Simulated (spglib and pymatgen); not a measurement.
Space group Imm2 (No. 44); a = 6.1408 Å, b = 6.4153 Å, c = 6.3875 Å, α = β = γ = 90.00°

```csv
atom,site,symmetry,x,y,z
Li,4c,.m.,0.2365,0.5000,0.0333
V,2a,mm2,0.0000,0.0000,0.0010
O,2a,mm2,0.0000,0.0000,0.2564
F,4d,m..,0.5000,0.2014,0.4779
F,4c,.m.,0.2116,0.5000,0.4446
F,2a,mm2,0.0000,0.0000,0.6712
```

Task: List all atoms of the conventional cell.

Result: 18 atoms, in fractional coordinates:

| atom | x | y | z |
|---|---|---|---|
| Li | 0.2365 | 0.5000 | 0.0333 |
| Li | 0.2635 | 0.0000 | 0.5333 |
| Li | 0.7365 | 0.0000 | 0.5333 |
| Li | 0.7635 | 0.5000 | 0.0333 |
| V | 0.0000 | 0.0000 | 0.0010 |
| V | 0.5000 | 0.5000 | 0.5010 |
| O | 0.0000 | 0.0000 | 0.2564 |
| O | 0.5000 | 0.5000 | 0.7564 |
| F | 0.0000 | 0.2986 | 0.9779 |
| F | 0.0000 | 0.7014 | 0.9779 |
| F | 0.5000 | 0.2014 | 0.4779 |
| F | 0.5000 | 0.7986 | 0.4779 |
| F | 0.2116 | 0.5000 | 0.4446 |
| F | 0.2884 | 0.0000 | 0.9446 |
| F | 0.7116 | 0.0000 | 0.9446 |
| F | 0.7884 | 0.5000 | 0.4446 |
| F | 0.0000 | 0.0000 | 0.6712 |
| F | 0.5000 | 0.5000 | 0.1712 |

Coordinates from mp-752498 of the Materials Project (computed, not measured). Analysis: spglib and pymatgen, 0.01 Å.
